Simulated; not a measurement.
C$_{2}$HF$_{4}$, charge +1, singlet, at a GFN2-xTB geometry (a state made from the parent by changing its charge); R2SCAN/6-31G* run with an electronic-structure code.

Input for the program:
Input for the program:
```yaml
crystal:
  periodic: [false, false, false]
  atoms:
    - {symbol: F, position_ang: [1.21847854, -1.25912768, 0.18892919]}
    - {symbol: C, position_ang: [0.71699438, -0.14123909, -0.08720669]}
    - {symbol: F, position_ang: [1.52571455, 0.72625040, -0.50054188]}
    - {symbol: C, position_ang: [-0.77317531, 0.06414834, -0.15981613]}
    - {symbol: F, position_ang: [-1.45496355, -0.71136926, 0.66033986]}
    - {symbol: F, position_ang: [-1.13970605, 1.32584409, -0.04713228]}
    - {symbol: H, position_ang: [-1.00862588, -0.27183330, -1.23221713]}
basis:
  gaussian:
    orbitals: 6-31G*
hamiltonian:
  xc: r2scan
total_charge: 1
```

Output, abridged:

```
Functional definition: r2SCAN
878 factors; their error is unknown
mean field evaluation 1: about -12935.6564 eV, gradient 6.1e1 eV
mean field evaluation 2: about -12913.5657 eV, gradient 1.2e2 eV
mean field evaluation 4: about -12940.8627 eV, gradient 5.5e0 eV
mean field evaluation 8: about -12940.9189 eV, gradient 1.7e-1 eV
mean field evaluation 16: about -12940.8436 eV, gradient 3.5e-4 eV
mean field -12940.84364321 eV, -475.5672322690 hartree, gradient 1.2e-5 eV, S^2 0.000000; 0 other end points of the search recorded, 0 dependent functions left out
reference -12940.84364647 eV, -475.5672323888 hartree; 24, 24 occupied and 68, 68 virtual orbitals, 878 factors
Total energy: -12940.84364647 eV, -475.5672323888 hartree
```
